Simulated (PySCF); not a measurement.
Gas-phase reaction: 4 SiHI3 → 3 SiI4 + SiH4

Energies from PySCF, thermal terms from the rigid-rotor harmonic-oscillator model, ideal gas at 1 bar. † marks an energy on the PBE0/def2-TZVP geometry and frequencies; other levels use their own. MP2 and CCSD(T) freeze the core. All species are closed-shell singlets. I: scalar-relativistic def2 core potential, no spin-orbit coupling. MP2 isn't extrapolated to the basis-set limit; its ΔH°(298 K) is -2.4 kJ in def2-SVP and -10.9 kJ in def2-TZVPP. CCSD(T) isn't extrapolated to the basis-set limit. The harmonic model lacks anharmonicity and excited electronic states, which grow with temperature; levels with a mode under 35 cm⁻¹ are left out. Soft modes under 120 cm⁻¹ make the harmonic entropy rough for SiHI3, SiI4.

| level | ΔE electronic, kJ | ΔH°(298 K), kJ | ΔS°(298 K), J/K | ΔG°(1600 K), kJ |
|---|---|---|---|---|
| CCSD(T)/def2-SVP† | 13 | 11 | -55 | 96 |
| HF/def2-TZVP† | 52 | 51 | -55 | 135 |
| M06-2X/def2-TZVP† | 22 | 21 | -55 | 106 |
| MP2/def2-SVP† | -1 | -2 | -55 | 82 |
| MP2/def2-TZVPP† | -9 | -11 | -55 | 74 |
| PBE/def2-SVP | 14 | 13 | -55 | 98 |
| PBE0/def2-SVP† | 19 | 18 | -55 | 103 |
| r2SCAN/def2-TZVP† | 19 | 17 | -55 | 102 |
| LDA/def2-TZVP† | 10 | 8 | -55 | 93 |
| ωB97X-V/def2-TZVP† | 15 | 13 | -55 | 98 |
ΔH° is lowest at MP2/def2-TZVPP† and highest at HF/def2-TZVP†. No reference value is set beside these.
